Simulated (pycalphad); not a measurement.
CALPHAD calculation (pycalphad, COST 507 light-alloy database (1999)), 1 atm. The data set is of 1999 and partly superseded. Not assessed as a whole: an extrapolation from subsystems, which can miss ternary compounds. Phase fractions are per mole of atoms.

Give the equilibrium state of Mg-11.12Li-11.16Cu (at.%) at 760 K.


```
T = 760.00 K, P = 101325 Pa, N = 1 mol of atoms
G = -36666 J/mol, H = 8784 J/mol, S = 59.80 J/(mol K)  (SER reference)
chemical potentials (J/mol): Mg -32721, Li -44689, Cu -56147
phase             fraction      x(Mg)      x(Li)      x(Cu)
HCP_A3              0.6669     0.8324     0.1668    0.00083
CUMG2               0.3331     0.6667       none     0.3333
```

Database names, with the compositions (at.%) that they take in these runs: CUMG2: Mg 67 Cu 33. HCP_A3 is hcp. An entry "none" or "no" means that the model of the phase leaves that element out.
